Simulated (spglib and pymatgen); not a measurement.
Total pair distribution g(r) of the ideal crystal, all pairs weighted alike, broadened by a Gaussian of σ = 0.08 Å:

| r (Å) | g(r) |
|---|---|
| 1.8 | 0.00 |
| 1.9 | 0.01 |
| 2.0 | 0.25 |
| 2.1 | 2.14 |
| 2.2 | 4.52 |
| 2.3 | 2.50 |
| 2.4 | 0.35 |
| 2.5 | 0.02 |
| 2.6 | 0.10 |
| 2.7 | 0.37 |
| 2.8 | 0.44 |
| 2.9 | 0.38 |
| 3.0 | 0.14 |
| 3.1 | 0.01 |
| 3.2 | 0.00 |
| 3.3 | 0.01 |
| 3.4 | 0.30 |
| 3.5 | 1.99 |
| 3.6 | 4.37 |
| 3.7 | 3.53 |
| 3.8 | 1.38 |
| 3.9 | 0.41 |
| 4.0 | 0.15 |
| 4.1 | 0.91 |
| 4.2 | 2.85 |
| 4.3 | 2.91 |
| 4.4 | 1.03 |
| 4.5 | 0.34 |
| 4.6 | 0.27 |
| 4.7 | 0.23 |
| 4.8 | 0.07 |
| 4.9 | 0.08 |
| 5.0 | 0.52 |
| 5.1 | 1.16 |
| 5.2 | 0.86 |
| 5.3 | 0.25 |
| 5.4 | 0.31 |
| 5.5 | 1.30 |
| 5.6 | 2.15 |
| 5.7 | 1.18 |
| 5.8 | 0.41 |
| 5.9 | 0.25 |
| 6.0 | 0.14 |

### Question
Pick the candidate that matches the pair distribution.
(A) Cu4SnP10, R3m, hexagonal axes (No. 160), a = b = 7.2566 Å, c = 17.7296 Å, α = β = 90.00°, γ = 120.00°
(B) ZnSnP2, I-42d (No. 122), a = b = 5.6475 Å, c = 11.3243 Å, α = β = γ = 90.00°
(C) EuSnP, P4/nmm, origin choice 1 (No. 129), a = b = 4.2822 Å, c = 8.7301 Å, α = β = γ = 90.00°
(D) HfCuSn, P6₃mc (No. 186), a = b = 4.4475 Å, c = 6.4124 Å, α = β = 90.00°, γ = 120.00°

### Answer
A, Cu4SnP10, R3m, hexagonal axes (No. 160), a = b = 7.2566 Å, c = 17.7296 Å, α = β = 90.00°, γ = 120.00°

Other candidates: EuSnP, DFT-relaxed, Materials Project mp-19794; HfCuSn, DFT-relaxed, Materials Project mp-1018713; ZnSnP2, DFT-relaxed, Materials Project mp-4175.

Structure: Materials Project mp-34126, relaxed with DFT. Analysis: spglib and pymatgen, 0.01 Å.
